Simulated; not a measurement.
DFT, PBE, plane waves, the program's default PAW files, spin-polarised: Fe(100) slab of 4 layers, 1x1, S adatom, atoms displaced (Fe4S), unrelaxed, 5 atoms, spin-polarised from a ferromagnetic start (3 μB on Fe). Basis and mesh were picked for this test and aren't claimed converged.

```
Item                                                                Value
---------------------------------------  --------------------------------
cell                                     2.87, 2.87, 25.90 Å; 90, 90, 90°
distance to the nearest atom                               2.01 to 2.45 Å
task                                                         single point
k mesh                                                              8×8×1
hamiltonian.xc                                                        pbe
kind of files                                                         paw
scf.occupations.method                                        fermi_dirac
scf.occupations.width                                             0.05 eV
output.forces                                                        true
magnetization.spin_polarized                                         true
binding of workers (--pin)                                            off
k-point pools (--kpoint-pools)                                          1
memory maximum (--max-ram)                                           8GiB
accuracy                                                 medium (default)
basis.precision                                            auto (default)
basis.xc_grid                                                 2 (default)
scf.eigensolver.kind                                       auto (default)
scf.convergence.dr2_threshold                             1e-07 (default)
scf.lower_state_search                                    light (default)
k-points after symmetry (for each spin)                                34
bands at the start                                                     50
electrons                                                              70
plane waves at Γ                                                     4171
cutoff (eV)                                                           420
FFT grid                                                        20×20×180
symmetry operations                                                     1
```

Settings of this run: scf.mixing.algorithm = auto, scf.mixing.preconditioner = kerker_dos, scf.algorithm = auto; 4 threads.

```tsv
iteration	dr2 (eV)	Hψ
1	1.47e1	20563
2	9.59e0	5491
3	2.00e0	5792
4	1.21e0	5277
5	6.58e-1	4259
6	2.57e-1	5154
7	2.04e-1	4520
8	1.85e-1	4711
9	1.07e-1	4614
10	6.25e-2	5044
11	5.87e-2	4963
12	3.95e-2	4717
13	3.71e-2	4591
14	3.22e-2	4521
…	…	…
31	1.30e-4	3693
32	1.25e-4	3499
33	7.69e-5	4473
34	9.36e-5	4562
35	5.45e-5	3804
36	4.80e-5	4036
37	2.30e-5	4183
38	2.08e-5	4256
…	…	…
53	5.01e-8	4376
54	8.57e-8	5057
55	5.06e-8	11028
56	3.75e-8	9008
57	6.47e-7	5143
58	3.82e-7	4430
59	2.53e-8	4284
60	6.48e-8	10778
```

It converged after 60 SCF iterations (all cycles of the run, searches included).

### Question
Which change of one setting makes this cycle converge in far fewer steps?

### Answer
Several could match; the one computed here: scf.mixing.preconditioner = auto (default) (14 SCF iterations (all cycles of the run, searches included)) or scf.mixing.preconditioner = ldos (14 SCF iterations (all cycles of the run, searches included)), all else kept. The other changes of this size gave: scf.mixing.preconditioner = none (24); scf.mixing.preconditioner = local_kerker (25); scf.mixing.preconditioner = kerker (69). The first change moves the result by: energy under 0.001 meV/atom, forces (largest component) 0.091 meV/Å, magnetization under 0.001 μB/atom, absolute magnetization under 0.001 μB/atom. Counts are of single runs.

Keys are those of the program.
